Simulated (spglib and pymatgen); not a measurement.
Simulated powder pattern, Cu Kα1, λ = 1.54056 Å (kinematic, ideal powder, no thermal factors, no anomalous dispersion; the 14 strongest lines at most, above 1 %, up to 2θ = 90°):

| 2θ (°) | I/Imax (%) |
|---|---|
| 19.83 | 6.9 |
| 30.87 | 100 |
| 33.81 | 22 |
| 34.76 | 41 |
| 35.13 | 37 |
| 37.84 | 15 |
| 39.10 | 7.9 |
| 44.62 | 6.1 |
| 48.22 | 7.9 |
| 50.25 | 29 |
| 58.06 | 6.2 |
| 60.40 | 16 |
| 68.64 | 8.2 |
| 84.68 | 6.5 |

Task: Pick the candidate that matches the pattern.
A. Dy12(OsC3)5, P-62m (No. 189), a = b = 10.6791 Å, c = 5.0632 Å, α = β = 90.00°, γ = 120.00°
B. Er12(ReC3)5, P-62m (No. 189), a = b = 10.6716 Å, c = 5.0340 Å, α = β = 90.00°, γ = 120.00°
C. Dy12(ReC3)5, P-62m (No. 189), a = b = 10.7366 Å, c = 5.1042 Å, α = β = 90.00°, γ = 120.00°
D. DyB2C, P4₂/mbc (No. 135), a = b = 6.7834 Å, c = 7.4622 Å, α = β = γ = 90.00°

Result: C, Dy12(ReC3)5, P-62m (No. 189), a = b = 10.7366 Å, c = 5.1042 Å, α = β = 90.00°, γ = 120.00°

Other candidates: Dy12(OsC3)5, DFT-relaxed, Materials Project mp-1213247; Er12(ReC3)5, DFT-relaxed, Materials Project mp-1203313; DyB2C, DFT-relaxed, Materials Project mp-15644.

Coordinates from mp-1196965 of the Materials Project (computed, not measured). Worked out with spglib and pymatgen to 0.01 Å.
